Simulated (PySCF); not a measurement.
Gas-phase reaction: CCl4 + 4 F ⇌ 2 Cl2 + CF4

Computed with PySCF and rigid-rotor harmonic-oscillator thermochemistry at 1 bar. Table values come from the NASA 1993 polynomials. † marks an energy on the PBE0/def2-TZVP geometry and frequencies; other levels use their own. CCSD(T) freezes the core. Open shells (unrestricted): F (multiplicity 2); the rest are closed-shell singlets. Spin-orbit splitting is ignored; it lowers the true energy and changes the entropy of F. CCSD(T) isn't extrapolated to the basis-set limit.

Levels: a) PBE/def2-TZVP†; b) ωB97M-V/def2-TZVP†; c) CCSD(T)/def2-TZVPP†; d) PBE/def2-SVP; e) BLYP/def2-TZVP†.

### Question
Order the levels by the distance of their ΔH°(298 K) from the table for this reaction, closest first.

### Answer
b (-10 kJ), c (+36 kJ), e (-54 kJ), a (-87 kJ), d (-129 kJ)

The table gives -1155 kJ. The order holds for this reaction alone, and for the 1993 entries, some of which have been revised since.
